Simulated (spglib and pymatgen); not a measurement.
**KFe3H6(SO7)2: a form to analyse**

```cif
data_H18Fe9K3O42S6
_chemical_formula_sum 'K3 Fe9 H18 S6 O42'
_space_group_name_H-M_alt 'R-3m :H'
_space_group_IT_number 166
_space_group_name_Hall '-R 3 2"'
_cell_length_a 7.41549
_cell_length_b 7.41549
_cell_length_c 17.70832
_cell_angle_alpha 90.000
_cell_angle_beta 90.000
_cell_angle_gamma 120.000
loop_
_atom_site_label
_atom_site_type_symbol
_atom_site_symmetry_multiplicity
_atom_site_Wyckoff_symbol
_atom_site_fract_x
_atom_site_fract_y
_atom_site_fract_z
_atom_site_occupancy
K1 K 3 a 0.00000 0.00000 0.00000 1
Fe1 Fe 9 d 0.50000 0.50000 0.50000 1
H1 H 18 h 0.19632 0.39263 0.11024 1
S1 S 6 c 0.00000 0.00000 0.30547 1
O1 O 6 c 0.00000 0.00000 0.38858 1
O2 O 18 h 0.22047 0.11024 0.27700 1
O3 O 18 h 0.12800 0.25599 0.13550 1
```

Problem. Which lines does a powder of this crystal give with Cu Kα radiation (λ = 1.54184 Å)?

Solution. Simulated powder pattern, Cu Kα, λ = 1.54184 Å (kinematic, ideal powder, no thermal factors, no anomalous dispersion; the 30 strongest lines at most, above 1 %, up to 2θ = 90°):

```
2θ (°)  d (Å)  I/Imax (%)                    hkl
------  -----  ----------  ---------------------
14.67   6.037          29             (1 0 -1 1)
15.01   5.903          21                 (0003)
17.06   5.199          54             (0 1 -1 2)
24.00   3.708         9.6             (1 1 -2 0)
28.25   3.159          59             (0 2 -2 1)
28.43   3.140         100             (1 1 -2 3)
29.59   3.019          12             (2 0 -2 2)
30.28   2.951          18                 (0006)
34.51   2.599          24             (0 2 -2 4)
38.24   2.354          32             (1 0 -1 7)
45.05   2.012          33  (0 3 -3 3)+(3 0 -3 3)
45.65   1.987         8.7             (0 2 -2 7)
46.13   1.968         6.2                 (0009)
49.14   1.854          34             (2 2 -4 0)
50.05   1.822         7.1             (2 0 -2 8)
51.68   1.769         4.8             (2 2 -4 3)
56.24   1.636         3.7             (1 2 -3 8)
57.96   1.591         5.1             (3 1 -4 5)
58.42   1.580         6.7             (0 4 -4 2)
58.82   1.570          18             (2 2 -4 6)
59.62   1.551          24            (0 2 -2 10)
61.43   1.509         6.8             (4 0 -4 4)
63.92   1.456         4.0             (1 3 -4 7)
68.86   1.363          10  (4 1 -5 3)+(1 4 -5 3)
69.69   1.349         4.1             (2 2 -4 9)
74.53   1.273         7.8             (3 2 -5 7)
80.80   1.189         4.4            (4 0 -4 10)
80.93   1.188         5.5            (2 1 -3 13)
82.39   1.170         5.2             (2 4 -6 4)
84.36   1.148         4.9             (4 2 -6 5)
```

Coordinates from mp-1192851 of the Materials Project (computed, not measured). Worked out with spglib and pymatgen to 0.01 Å.
